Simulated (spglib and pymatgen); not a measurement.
Tb3Co11B4: one structure

Space group P6/mmm (No. 191); a = b = 5.0368 Å, c = 9.7640 Å, α = β = 90.00°, γ = 120.00°

```json
[
 {"atom": "Tb", "site": "1a", "symmetry": "6/mmm", "x": "0.0000", "y": "0.0000", "z": "0.0000"},
 {"atom": "Tb", "site": "2e", "symmetry": "6mm", "x": "0.0000", "y": "0.0000", "z": "0.3416"},
 {"atom": "Co", "site": "2c", "symmetry": "-6m2", "x": "0.3333", "y": "0.6667", "z": "0.0000"},
 {"atom": "Co", "site": "3g", "symmetry": "mmm", "x": "0.5000", "y": "0.5000", "z": "0.5000"},
 {"atom": "Co", "site": "6i", "symmetry": "2mm", "x": "0.5000", "y": "0.5000", "z": "0.2014"},
 {"atom": "B", "site": "4h", "symmetry": "3m.", "x": "0.3333", "y": "0.6667", "z": "0.3491"}
]
```

Question: Which reflections appear in the electron diffraction pattern down [100]?

Answer: one of each Friedel pair, out to 0.61 1/Å (kinematic intensities, thin crystal, no double diffraction; above 0.5 % of the strongest):

```csv
hkl,g (1/Å),d (Å),I (%)
010,0.229,4.362,1.2
003,0.307,3.255,2.0
013,0.383,2.609,33
0 1 -3,0.383,2.609,33
004,0.410,2.441,20
020,0.459,2.181,100
014,0.469,2.130,4.3
0 1 -4,0.469,2.130,4.3
021,0.470,2.129,2.2
0 2 -1,0.470,2.129,2.2
022,0.502,1.991,2.8
0 2 -2,0.502,1.991,2.8
005,0.512,1.953,17
023,0.552,1.812,6.1
0 2 -3,0.552,1.812,6.1
006,0.614,1.627,61
```

The structure is the DFT-relaxed one (GGA, GGA+U or r2SCAN) of Materials Project entry mp-1188805. (spglib and pymatgen; tolerance 0.01 Å.)
